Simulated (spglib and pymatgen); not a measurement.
Space group P-62m (No. 189); a = 7.589 Å, b = 7.589 Å, c = 4.082 Å, α = 90.00°, β = 90.00°, γ = 120.00°

```json
[
 {"atom": "Tb", "site": "3f", "symmetry": "m2m", "x": "0.0000", "y": "0.5865", "z": "0.0000"},
 {"atom": "Mg", "site": "3g", "symmetry": "m2m", "x": "0.7568", "y": "0.7568", "z": "0.5000"},
 {"atom": "Au", "site": "2d", "symmetry": "-6..", "x": "0.3333", "y": "0.6667", "z": "0.5000"},
 {"atom": "Au", "site": "1a", "symmetry": "-62m", "x": "0.0000", "y": "0.0000", "z": "0.0000"}
]
```

### Question
Which lines does a powder of this crystal give with Cu Kα radiation (λ = 1.54184 Å)?

### Answer
Simulated powder pattern, Cu Kα, λ = 1.54184 Å (kinematic, ideal powder, no thermal factors, no anomalous dispersion; the 30 strongest lines at most, above 1 %, up to 2θ = 90°):

| 2θ (°) | d (Å) | I/Imax (%) | hkl |
|---|---|---|---|
| 13.47 | 6.573 | 6.2 | (1 0 -1 0) |
| 21.77 | 4.082 | 4.0 | (0001) |
| 23.44 | 3.795 | 52 | (1 1 -2 0) |
| 25.69 | 3.468 | 27 | (1 0 -1 1) |
| 27.13 | 3.286 | 14 | (2 0 -2 0) |
| 32.21 | 2.779 | 62 | (1 1 -2 1) |
| 35.05 | 2.560 | 100 | (2 0 -2 1) |
| 36.16 | 2.484 | 14 | (2 1 -3 0) |
| 41.21 | 2.191 | 38 | (3 0 -3 0) |
| 42.60 | 2.122 | 36 | (2 1 -3 1) |
| 44.38 | 2.041 | 22 | (0002) |
| 47.95 | 1.897 | 16 | (2 2 -4 0) |
| 50.04 | 1.823 | 12 | (3 1 -4 0) |
| 50.79 | 1.798 | 14 | (1 1 -2 2) |
| 52.80 | 1.734 | 4.7 | (2 0 -2 2) |
| 55.18 | 1.664 | 17 | (3 1 -4 1) |
| 58.53 | 1.577 | 6.8 | (2 1 -3 2) |
| 62.16 | 1.493 | 23 | (3 0 -3 2) |
| 65.03 | 1.434 | 9.9 | (4 1 -5 0) |
| 66.05 | 1.414 | 26 | (3 2 -5 1) |
| 67.39 | 1.390 | 12 | (2 2 -4 2) |
| 69.08 | 1.360 | 9.0 | (3 1 -4 2) |
| 69.46 | 1.353 | 5.8 | (4 1 -5 1) |
| 74.00 | 1.281 | 5.7 | (1 1 -2 3) |
| 75.64 | 1.257 | 11 | (2 0 -2 3) |
| 76.07 | 1.251 | 13 | (5 0 -5 1) |
| 80.47 | 1.193 | 6.0 | (2 1 -3 3) |
| 80.90 | 1.188 | 5.3 | (4 2 -6 1) |
| 82.13 | 1.174 | 11 | (4 1 -5 2) |
| 89.98 | 1.090 | 4.7 | (3 1 -4 3) |

The structure is the DFT-relaxed one (GGA, GGA+U or r2SCAN) of Materials Project entry mp-1205820. By spglib and pymatgen, symprec 0.01 Å.
